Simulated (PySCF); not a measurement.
Gas-phase reaction: InCH3 + 4 C3H4 (allene) → In(CH3)3 + 5 C2H2 (acetylene)

Computed with PySCF and rigid-rotor harmonic-oscillator thermochemistry at 1 bar. † marks an energy on the PBE0/def2-TZVP geometry and frequencies; other levels use their own. MP2 and CCSD(T) freeze the core. All species are closed-shell singlets. B3LYP is the form with VWN-RPA correlation. In: scalar-relativistic def2 core potential, no spin-orbit coupling. Methyl groups turn as free rotors in In(CH3)3. InCH3: computed as isolated molecules; such fragments, hydroxides, amides, oligomers or adducts are transient or little studied in the gas. MP2 isn't extrapolated to the basis-set limit; its ΔH°(298 K) is 278.7 kJ in def2-SVP and 252.0 kJ in def2-TZVPP. CCSD(T) isn't extrapolated to the basis-set limit. The harmonic model lacks anharmonicity and excited electronic states, which grow with temperature; levels with a mode under 35 cm⁻¹ are left out. Soft modes under 120 cm⁻¹ make the harmonic entropy rough for In(CH3)3.

```tsv
level	ΔE electronic, kJ	ΔH°(298 K), kJ	ΔS°(298 K), J/K	ΔG°(1000 K), kJ
B3LYP/def2-TZVP†	427	402	143	242
CCSD(T)/def2-SVP†	374	348	143	188
HF/def2-TZVP†	350	324	143	164
MP2/def2-SVP†	304	279	143	119
PBE/def2-TZVP†	470	444	143	284
PBE0/def2-SVP†	508	482	143	322
PBE0/def2-TZVP	458	432	143	272
r2SCAN/def2-TZVP†	444	418	143	258
LDA/def2-TZVP†	533	507	143	347
ωB97M-V/def2-TZVP†	375	349	143	189
ωB97X-V/def2-TZVP†	388	362	143	202
```
ΔH° is lowest at MP2/def2-SVP† and highest at LDA/def2-TZVP†. No reference value is set beside these.
